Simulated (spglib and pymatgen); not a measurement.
Space group C2/c (No. 15); a = 8.327 Å, b = 5.177 Å, c = 6.818 Å, α = γ = 90.00°, β = 126.83°

```tsv
atom	site	symmetry	x	y	z
Er	4e	2	0.0000	0.1191	0.7500
Ni	8f	1	0.1260	0.4047	0.2003
B	8f	1	0.1701	0.6732	0.0247
```

Question: Compute the powder pattern for Cu Kα radiation (λ = 1.54184 Å).

Answer: Simulated powder pattern, Cu Kα, λ = 1.54184 Å (kinematic, ideal powder, no thermal factors, no anomalous dispersion; the 30 strongest lines at most, above 1 %, up to 2θ = 90°):

| 2θ (°) | d (Å) | I/Imax (%) | hkl |
|---|---|---|---|
| 21.74 | 4.088 | 8.7 | (110) |
| 21.85 | 4.067 | 23 | (-1 1 1) |
| 26.75 | 3.333 | 40 | (200) |
| 27.12 | 3.288 | 14 | (-2 0 2) |
| 31.81 | 2.813 | 8.3 | (111) |
| 32.05 | 2.793 | 26 | (-1 1 2) |
| 32.82 | 2.729 | 65 | (002) |
| 37.59 | 2.393 | 43 | (-3 1 1) |
| 37.79 | 2.380 | 66 | (-3 1 2) |
| 38.50 | 2.339 | 100 | (021) |
| 41.06 | 2.198 | 21 | (-2 2 1) |
| 44.37 | 2.042 | 36 | (310) |
| 44.91 | 2.018 | 30 | (-3 1 3) |
| 46.59 | 1.949 | 13 | (-1 1 3) |
| 53.32 | 1.718 | 19 | (221) |
| 54.79 | 1.676 | 14 | (202) |
| 56.12 | 1.639 | 9.0 | (311) |
| 56.88 | 1.619 | 20 | (-3 1 4) |
| 58.75 | 1.572 | 7.2 | (-5 1 2) |
| 62.40 | 1.488 | 18 | (023) |
| 63.45 | 1.466 | 7.9 | (-1 1 4) |
| 63.72 | 1.460 | 6.9 | (-5 1 1) |
| 64.05 | 1.454 | 16 | (-3 3 1) |
| 69.31 | 1.356 | 14 | (-3 3 3) |
| 70.22 | 1.340 | 9.6 | (-6 0 4) |
| 73.34 | 1.291 | 6.8 | (510) |
| 78.15 | 1.223 | 11 | (-6 2 3) |
| 82.49 | 1.169 | 7.7 | (042) |
| 83.03 | 1.163 | 9.6 | (223) |
| 87.89 | 1.111 | 11 | (-6 2 5)+(600) |

Coordinates from mp-1079335 of the Materials Project (computed, not measured). (spglib and pymatgen; tolerance 0.01 Å.)
